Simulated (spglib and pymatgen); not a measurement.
```cif
data_Au4Na4Sn4
_chemical_formula_sum 'Na4 Sn4 Au4'
_space_group_name_H-M_alt 'Pnma'
_space_group_IT_number 62
_space_group_name_Hall '-P 2ac 2n'
_cell_length_a 7.52926
_cell_length_b 4.58362
_cell_length_c 8.10220
_cell_angle_alpha 90.000
_cell_angle_beta 90.000
_cell_angle_gamma 90.000
loop_
_atom_site_label
_atom_site_type_symbol
_atom_site_symmetry_multiplicity
_atom_site_Wyckoff_symbol
_atom_site_fract_x
_atom_site_fract_y
_atom_site_fract_z
_atom_site_occupancy
Na1 Na 4 c 0.01570 0.25000 0.82787 1
Sn1 Sn 4 c 0.16214 0.25000 0.43592 1
Au1 Au 4 c 0.29407 0.25000 0.12321 1
```

Q: Which lines does a powder of this crystal give with neutron radiation (λ = 1.5401 Å)?

A: Simulated powder pattern, neutron, λ = 1.5401 Å (kinematic, ideal powder, no thermal factors, coherent scattering alone; the 30 strongest lines at most, above 1 %, up to 2θ = 90°):

| 2θ (°) | d (Å) | I/Imax (%) | hkl |
|---|---|---|---|
| 16.05 | 5.515 | 20 | (101) |
| 22.26 | 3.989 | 28 | (011) |
| 23.61 | 3.765 | 20 | (200) |
| 31.75 | 2.815 | 76 | (112) |
| 32.67 | 2.738 | 100 | (211) |
| 37.47 | 2.397 | 65 | (301) |
| 38.65 | 2.327 | 66 | (013) |
| 39.27 | 2.292 | 71 | (020) |
| 40.53 | 2.223 | 46 | (113) |
| 42.31 | 2.134 | 17 | (302) |
| 45.79 | 1.979 | 35 | (213) |
| 46.92 | 1.934 | 35 | (312) |
| 55.40 | 1.657 | 67 | (321) |
| 59.09 | 1.562 | 19 | (322) |
| 60.98 | 1.518 | 19 | (024) |
| 62.21 | 1.491 | 40 | (314) |
| 66.27 | 1.409 | 20 | (511) |
| 66.50 | 1.404 | 22 | (132) |
| 67.03 | 1.395 | 30 | (231) |
| 69.62 | 1.349 | 51 | (512) |
| 70.77 | 1.330 | 25 | (033) |
| 70.81 | 1.329 | 21 | (106) |
| 71.35 | 1.320 | 18 | (414) |
| 72.03 | 1.310 | 19 | (133) |
| 76.18 | 1.248 | 22 | (225) |
| 76.62 | 1.242 | 17 | (332) |
| 84.09 | 1.150 | 35 | (126) |
| 84.44 | 1.146 | 23 | (040) |
| 87.86 | 1.110 | 28 | (117) |
| 89.16 | 1.097 | 26 | (334) |

Coordinates from mp-11253 of the Materials Project (computed, not measured). (spglib and pymatgen; tolerance 0.01 Å.)
